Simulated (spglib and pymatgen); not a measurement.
Simulated powder pattern, Fe Kα, λ = 1.93735 Å (kinematic, ideal powder, no thermal factors, no anomalous dispersion; the 14 strongest lines at most, above 1 %, up to 2θ = 90°):

```tsv
2θ (°)	I/Imax (%)
19.24	32
27.89	51
30.76	100
31.40	52
31.74	86
35.74	43
36.06	100
39.96	87
41.67	31
44.25	45
49.90	39
57.97	35
58.95	59
59.61	30
```

### Question
To which candidate does the pattern belong?
(A) Bi2O3, P31c (No. 159), a = b = 7.7609 Å, c = 6.0483 Å, α = β = 90.00°, γ = 120.00°
(B) Bi2O3, Pccn (No. 56), a = 5.0551 Å, b = 12.6338 Å, c = 5.5691 Å, α = β = γ = 90.00°
(C) Bi2S3, Pnma (No. 62), a = 11.5936 Å, b = 3.9978 Å, c = 11.1606 Å, α = β = γ = 90.00°
(D) SiS2, P2₁/c (No. 14), a = 7.4453 Å, b = 7.6284 Å, c = 15.0985 Å, α = γ = 90.00°, β = 101.88°

### Answer
C, Bi2S3, Pnma (No. 62), a = 11.5936 Å, b = 3.9978 Å, c = 11.1606 Å, α = β = γ = 90.00°

Other candidates: Bi2O3, DFT-relaxed, Materials Project mp-1105780; SiS2, DFT-relaxed, Materials Project mp-1194773; Bi2O3, DFT-relaxed, Materials Project mp-556549.

Structure: Materials Project mp-22856, relaxed with DFT. Worked out with spglib and pymatgen to 0.01 Å.
